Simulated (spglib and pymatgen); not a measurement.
Space group Fm-3m (No. 225); a = b = c = 8.1784 Å, α = β = γ = 90.00°

```tsv
atom	site	symmetry	x	y	z
Hf	4b	m-3m	0.5000	0.5000	0.5000
Mn	4a	m-3m	0.0000	0.0000	0.0000
F	24e	4m.m	0.0000	0.0000	0.2568
```

In the conventional cell, repeated periodically, the Mn atom at (0.0000, 0.0000, 0.0000) of the first cell is replaced by Sc; no atom relaxes.

Question: Give the symmetry of the changed crystal and its independent sites.

Answer: Cubic, point group m-3m (order 48, from 48), Pearson symbol cP32. Sites in one of the equivalent settings:

Space group Pm-3m (No. 221); a = 8.1784 Å, b = 8.1784 Å, c = 8.1784 Å, α = 90.00°, β = 90.00°, γ = 90.00°

```csv
atom,site,symmetry,x,y,z
Hf,3d,4/mm.m,0.0000,0.0000,0.5000
Sc,1a,m-3m,0.0000,0.0000,0.0000
F,6e,4m.m,0.0000,0.0000,0.2568
F,12h,mm2..,0.0000,0.2432,0.5000
Hf,1b,m-3m,0.5000,0.5000,0.5000
Mn,3c,4/mm.m,0.0000,0.5000,0.5000
F,6f,4m.m,0.2568,0.5000,0.5000
```

Coordinates from mp-1205992 of the Materials Project (computed, not measured). Analysis: spglib and pymatgen, 0.01 Å.
